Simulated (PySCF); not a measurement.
Gas-phase reaction: WO3 + O + 5 HOF → WF5OH + 4 HO2

Energies from PySCF, thermal terms from the rigid-rotor harmonic-oscillator model, ideal gas at 1 bar. † marks an energy on the PBE0/def2-TZVP geometry and frequencies; other levels use their own. MP2 and CCSD(T) freeze the core. Open shells (unrestricted): O (multiplicity 3, electronic degeneracy 9), HO2 (multiplicity 2); the rest are closed-shell singlets. Spin-orbit splitting is ignored; it lowers the true energy and changes the entropy of O. W: scalar-relativistic def2 core potential, no spin-orbit coupling. WF5OH: computed as isolated molecules; such fragments, hydroxides, amides, oligomers or adducts are transient or little studied in the gas. MP2 isn't extrapolated to the basis-set limit; its ΔH°(298 K) is -1036.3 kJ in def2-SVP and -1013.5 kJ in def2-TZVPP. CCSD(T) isn't extrapolated to the basis-set limit. The harmonic model lacks anharmonicity and excited electronic states, which grow with temperature; levels with a mode under 35 cm⁻¹ are left out. Soft modes under 120 cm⁻¹ make the harmonic entropy rough for WF5OH. Warning, large T1 diagnostic: WF5OH, WO3 (CCSD(T)/def2-SVP†).

```
level               ΔE electronic, kJ  ΔH°(298 K), kJ  ΔS°(298 K), J/K  ΔG°(800 K), kJ
------------------  -----------------  --------------  ---------------  --------------
CCSD(T)/def2-SVP†               -1141           -1138             -270            -928
HF/def2-TZVP†                   -1365           -1362             -270           -1152
M06-2X/def2-TZVP†               -1219           -1216             -270           -1006
MP2/def2-TZVPP†                 -1016           -1013             -270            -803
PBE/def2-SVP                    -1283           -1281             -260           -1079
PBE/def2-TZVP†                  -1213           -1210             -270           -1000
PBE0/def2-QZVP†                 -1254           -1251             -270           -1041
PBE0/def2-SVP†                  -1296           -1293             -270           -1083
r2SCAN/def2-TZVP†               -1284           -1282             -270           -1072
LDA/def2-TZVP†                  -1351           -1349             -270           -1139
ωB97M-V/def2-TZVP†              -1238           -1236             -270           -1026
```
ΔH° is lowest at HF/def2-TZVP† and highest at MP2/def2-TZVPP†. No reference value is set beside these.
